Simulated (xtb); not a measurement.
C2H3BO3, SMILES O=C1COB1O. All values are semi-empirical tight-binding results from xtb (GFN2-xTB unless named), good for trends rather than for accurate numbers. Coordinates come from a GFN2-xTB optimisation. This is a generated structure with no PubChem entry under its InChIKey; it may be hypothetical. The values are those of a single conformer.

**Question.** Estimate the properties. (The exact figures need the calculation; the answer reports its results.)

**Answer.** 
```yaml
point_group_as_xtb_finds_it: Cs
orbital_gap: 2.62 eV
dipole_moment: 0.94 D
zero_point_energy: 35.6 kcal/mol
G − E(el) at 298.15 K (modified RRHO): 17.4 kcal/mol
static polarisability (D4 model): 45.1 bohr³
solvation energy, GFN2-xTB/ALPB(water): -6.9 kcal/mol
solvation energy, GFN2-xTB/ALPB(thf): -10.2 kcal/mol
```

**Question.** Give the IR lines (harmonic; lines under 4 % of the strongest left out, lines within 3 cm⁻¹ merged). (The exact figures need the calculation; the answer reports its results.)

**Answer.** ν (cm⁻¹): 140 (w), 245 (w), 254 (w), 533 (m), 565 (m), 703 (w), 887 (s), 947 (m), 1027 (m), 1128 (s), 1209 (w), 1399 (vs), 1427 (s), 1839 (vs), 2955 (w), 2963 (w), 3625 (m) (against the strongest line: vs over 80 %, s over 45 %, m over 15 %, w over 4 %, vw less)
